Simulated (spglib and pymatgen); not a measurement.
# Rb2ScAgBr6: a form to analyse

A powder of Rb$_{2}$ScAgBr$_{6}$ is cubic.

Simulated powder pattern, Cu Kα, λ = 1.54184 Å (kinematic, ideal powder, no thermal factors, no anomalous dispersion; the 18 strongest lines at most, above 1 %, up to 2θ = 90°):

```json
[
 {"2θ (°)": "16.01", "I/Imax (%)": "20"},
 {"2θ (°)": "22.72", "I/Imax (%)": "21"},
 {"2θ (°)": "26.71", "I/Imax (%)": "5.7"},
 {"2θ (°)": "27.92", "I/Imax (%)": "75"},
 {"2θ (°)": "32.35", "I/Imax (%)": "100"},
 {"2θ (°)": "35.34", "I/Imax (%)": "6.1"},
 {"2θ (°)": "36.29", "I/Imax (%)": "9.1"},
 {"2θ (°)": "39.90", "I/Imax (%)": "9.0"},
 {"2θ (°)": "46.40", "I/Imax (%)": "70"},
 {"2θ (°)": "49.40", "I/Imax (%)": "4.4"},
 {"2θ (°)": "52.27", "I/Imax (%)": "4.5"},
 {"2θ (°)": "55.03", "I/Imax (%)": "32"},
 {"2θ (°)": "57.70", "I/Imax (%)": "24"},
 {"2θ (°)": "62.82", "I/Imax (%)": "4.7"},
 {"2θ (°)": "67.72", "I/Imax (%)": "11"},
 {"2θ (°)": "74.77", "I/Imax (%)": "13"},
 {"2θ (°)": "77.06", "I/Imax (%)": "30"},
 {"2θ (°)": "86.06", "I/Imax (%)": "23"}
]
```

### Question
What lattice and cell parameters give these lines?

### Answer
With 1/d² = (h² + k² + l²)/a², the values of sin²θ stand in the ratios 4 : 8 : 11 : 12 : 16 : 19 : 20 : 24 : 32 : 36 : 40 : 44 : 48 : 56 : 64 : 76 : 80 : 96. Centring F, a = b = c = 11.0693 Å, α = β = γ = 90.00°. Lines: 16.01° (200), 22.72° (220), 26.71° (311), 27.92° (222), 32.35° (400), 35.34° (331), 36.29° (420), 39.90° (422), 46.40° (440), 49.40° (442)+(600), 52.27° (620), 55.03° (622), 57.70° (444), 62.82° (642), 67.72° (800), 74.77° (662), 77.06° (840), 86.06° (844). The structure behind the pattern has space group Fm-3m (No. 225); the lines alone need not fix it.

The structure is the DFT-relaxed one (GGA, GGA+U or r2SCAN) of Materials Project entry mp-1111726. (spglib and pymatgen; tolerance 0.01 Å.)
